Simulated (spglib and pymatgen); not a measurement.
```
Al2CdCl8
1.0
    7.09332     0.00000     0.00000
    0.00000     6.71182     0.00000
   -0.58536     0.00000    12.96603
Al Cd Cl
4 2 16
Direct
  0.43750   0.92610   0.45810
  0.43750   0.07390   0.95810
  0.85210   0.43460   0.75900
  0.85210   0.56540   0.25900
  0.99760   0.74230   0.49820
  0.99760   0.25770   0.99820
  0.46580   0.92330   0.81900
  0.46580   0.07670   0.31900
  0.34260   0.62070   0.43960
  0.34260   0.37930   0.93960
  0.69590   0.93270   0.55580
  0.69590   0.06730   0.05580
  0.84120   0.42660   0.41100
  0.84120   0.57340   0.91100
  0.21380   0.05500   0.54700
  0.21380   0.94500   0.04700
  0.94850   0.13650   0.79940
  0.94850   0.86350   0.29940
  0.59670   0.43820   0.67320
  0.59670   0.56180   0.17320
  0.07690   0.58390   0.68060
  0.07690   0.41610   0.18060
```

Compute the reciprocal basis b1, b2, b3 (a_i·b_j = 2π δ_ij).

rows in 1/Å:
```
0.8858  0.0000  0.0400
0.0000  0.9361  0.0000
0.0000  0.0000  0.4846
```

Zone volume 0.4018 Å⁻³.

Reduce the Γ-centred 5×5×3 Monkhorst–Pack mesh by symmetry and time reversal: how many points are left?

24 of 75.

Structure: Materials Project mp-28361, relaxed with DFT. (spglib and pymatgen; tolerance 0.01 Å.)
